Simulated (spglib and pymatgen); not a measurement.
Nd(CoSi)2 in I4/mmm

Space group I4/mmm (No. 139); a = b = 3.918 Å, c = 9.973 Å, α = β = γ = 90.00°

```json
[
 {"atom": "Nd", "site": "2a", "symmetry": "4/mmm", "x": "0.0000", "y": "0.0000", "z": "0.0000"},
 {"atom": "Co", "site": "4d", "symmetry": "-4m2", "x": "0.0000", "y": "0.5000", "z": "0.2500"},
 {"atom": "Si", "site": "4e", "symmetry": "4mm", "x": "0.0000", "y": "0.0000", "z": "0.3651"}
]
```

**Question.** Describe the stacking of atomic layers parallel to (001) and the surface mesh of an ideal cut.

**Answer.** Surface mesh 3.918 Å × 3.918 Å, angle 90.0°, area 15.35 Å². The stacking repeats (up to a lateral shift) every 4.986 Å. Layers (atoms within 0.1 Å grouped), per mesh:

```
layer  height (Å)  atoms  gap to next (Å)
-----  ----------  -----  ---------------
1            0.00     Si             1.15
2            1.15    Co2             1.15
3            2.30     Si             1.35
4            3.64     Nd             1.35
```

Structure: Materials Project mp-4228, relaxed with DFT. By spglib and pymatgen, symprec 0.01 Å.
